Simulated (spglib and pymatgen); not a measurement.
BaIn4Ir structure problem

BaIn4Ir: orthorhombic, a = 8.6895 Å, b = 4.4442 Å, c = 8.0225 Å, α = 90.00°, β = 90.00°, γ = 90.00°.

Problem. Give the spacings of the planes (110) and (2 2 -1) and the angle between them.

Solution. d(110) = 3.957 Å, d(2 2 -1) = 1.921 Å, angle between normals 13.9°; both lie in the zone [-1 1 0].

Problem. Compute d for (101) and (2 1 -1) and their interplanar angle.

Solution. d(101) = 5.894 Å, d(2 1 -1) = 2.897 Å, angle between normals 79.2°; both lie in the zone [-1 3 1].

Problem. Give the spacings of the planes (120) and (3 2 -2) and the angle between them.

Solution. d(120) = 2.153 Å, d(3 2 -2) = 1.614 Å, angle between normals 32.7°; both lie in the zone [-2 1 -2].

Structure: Materials Project mp-639150, relaxed with DFT. Analysis: spglib and pymatgen, 0.01 Å.
